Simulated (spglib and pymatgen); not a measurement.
Simulated powder pattern, Cu Kα, λ = 1.54184 Å (kinematic, ideal powder, no thermal factors, no anomalous dispersion; the 14 strongest lines at most, above 1 %, up to 2θ = 90°):

| 2θ (°) | I/Imax (%) |
|---|---|
| 14.93 | 6.6 |
| 21.18 | 7.6 |
| 26.01 | 100 |
| 30.12 | 42 |
| 39.46 | 6.1 |
| 43.12 | 49 |
| 45.88 | 3.8 |
| 51.05 | 57 |
| 53.50 | 13 |
| 62.62 | 8.1 |
| 68.99 | 20 |
| 71.05 | 14 |
| 79.06 | 17 |
| 84.92 | 13 |

### Question
Which structure gives this pattern?
A. KSmF4, Pnma (No. 62), a = 6.1523 Å, b = 3.6755 Å, c = 15.4322 Å, α = β = γ = 90.00°
B. Rb3ScF6, P4/mnc (No. 128), a = b = 6.3808 Å, c = 9.4276 Å, α = β = γ = 90.00°
C. Rb3TiF7, P4/mbm (No. 127), a = b = 8.0601 Å, c = 5.9362 Å, α = β = γ = 90.00°
D. RbSm3F10, Fm-3m (No. 225), a = b = c = 11.8674 Å, α = β = γ = 90.00°

### Answer
D, RbSm3F10, Fm-3m (No. 225), a = b = c = 11.8674 Å, α = β = γ = 90.00°

Other candidates: KSmF4, DFT-relaxed, Materials Project mp-17697; Rb3ScF6, DFT-relaxed, Materials Project mp-1209282; Rb3TiF7, DFT-relaxed, Materials Project mp-12245.

The structure is the DFT-relaxed one (GGA, GGA+U or r2SCAN) of Materials Project entry mp-1209116. Analysis: spglib and pymatgen, 0.01 Å.
